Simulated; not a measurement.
gadolinium atom (Gd), multiplicity 9 (core potentials on Gd). Base run: PBE0/def2-SV(P).

Geometry (Å):
```xyz
1

Gd     0.0000     0.0000     0.0000
```
Charge 0, spin multiplicity 9.
Orbitals are unrestricted.
All else is at the program's defaults.

Variants of this job, named by their change:

```csv
change,E (Eh),<S^2>,core-seconds (rough)
base,-765.42097,20.045,20
functional = SVWN5,-764.85538,20.015,30
functional = blyp,-765.42522,20.017,80
functional = hf,-763.38952,20.063,10
functional = B97M-V,-764.98412,20.036,100
functional = pbe0; dispersion = d4,-765.42097,20.045,20
functional = r2scan,-765.38324,20.195,100
functional = b3lyp; dispersion = d3bjatm,-765.54643,20.025,20
functional = cam_b3lyp,-765.43129,20.019,20
functional = hse06,-765.42768,20.045,50
functional = wB97M-V,-765.23559,20.014,100
functional = b3lyp5,-765.40951,20.025,20
functional = revpbe,-765.57183,20.034,90
```

Absolute energies of different levels of theory aren't comparable as measures of quality.
